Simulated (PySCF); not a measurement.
Gas-phase reaction: B2H6 + N + SN = 2 HBNH + H2S

Energies from PySCF (xtb for GFN2), thermal terms from the rigid-rotor harmonic-oscillator model, ideal gas at 1 bar. † marks an energy on the PBE0/def2-TZVP geometry and frequencies; other levels use their own. 6-31G* has spherical d functions here. Open shells (unrestricted): N (multiplicity 4), SN (multiplicity 2); the rest are closed-shell singlets. GFN2 has no spin-polarisation term. Spin-orbit splitting is ignored; it lowers the true energy and changes the entropy of SN. B3LYP is the form with VWN-RPA correlation. HBNH: computed as isolated molecules; such fragments, hydroxides, amides, oligomers or adducts are transient or little studied in the gas.

| level | ΔH°(298 K), kJ |
|---|---|
| B3LYP/6-31G* | -675 |
| BLYP/def2-TZVP† | ___ |
| GFN2-xTB | ___ |
| M06-2X/def2-TZVP† | ___ |
| PBE/def2-SVP | -751 |
| PBE/def2-TZVP† | ___ |
| PBE0/def2-SVP† | -726 |
| r2SCAN/def2-TZVP† | -680 |
| ωB97X-V/def2-TZVP† | -705 |

What belongs in the gaps?


- BLYP/def2-TZVP†, ΔH°(298 K), kJ: -740
- GFN2-xTB, ΔH°(298 K), kJ: -1087
- M06-2X/def2-TZVP†, ΔH°(298 K), kJ: -721
- PBE/def2-TZVP†, ΔH°(298 K), kJ: -726
